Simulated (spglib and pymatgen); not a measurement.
Data:

```cif
data_BRh3Tm
_chemical_formula_sum 'Tm1 B1 Rh3'
_space_group_name_H-M_alt 'P 1'
_space_group_IT_number 1
_cell_length_a 4.15100
_cell_length_b 4.15100
_cell_length_c 4.15100
_cell_angle_alpha 90.000
_cell_angle_beta 90.000
_cell_angle_gamma 90.000
loop_
_space_group_symop_operation_xyz
  'x, y, z'
loop_
_atom_site_label
_atom_site_type_symbol
_atom_site_fract_x
_atom_site_fract_y
_atom_site_fract_z
_atom_site_occupancy
Tm1 Tm 0.00000 0.00000 0.00000 1
B1 B 0.50000 0.50000 0.50000 1
Rh1 Rh 0.00000 0.50000 0.50000 1
Rh2 Rh 0.50000 0.00000 0.50000 1
Rh3 Rh 0.50000 0.50000 0.00000 1
```

Q: Find the space group, the conventional cell and the occupied Wyckoff positions.

A: Cubic, point group m-3m, Pearson symbol cP5, cubic perovskite structure; the primitive cell holds 5 atoms. Sites, in one of the equivalent choices of origin:

Space group Pm-3m (No. 221); a = 4.1510 Å, b = 4.1510 Å, c = 4.1510 Å, α = 90.00°, β = 90.00°, γ = 90.00°

```json
[
 {"atom": "Tm", "site": "1a", "symmetry": "m-3m", "x": "0.0000", "y": "0.0000", "z": "0.0000"},
 {"atom": "B", "site": "1b", "symmetry": "m-3m", "x": "0.5000", "y": "0.5000", "z": "0.5000"},
 {"atom": "Rh", "site": "3c", "symmetry": "4/mm.m", "x": "0.0000", "y": "0.5000", "z": "0.5000"}
]
```

The structure is the DFT-relaxed one (GGA, GGA+U or r2SCAN) of Materials Project entry mp-5438. Analysis: spglib and pymatgen, 0.01 Å.
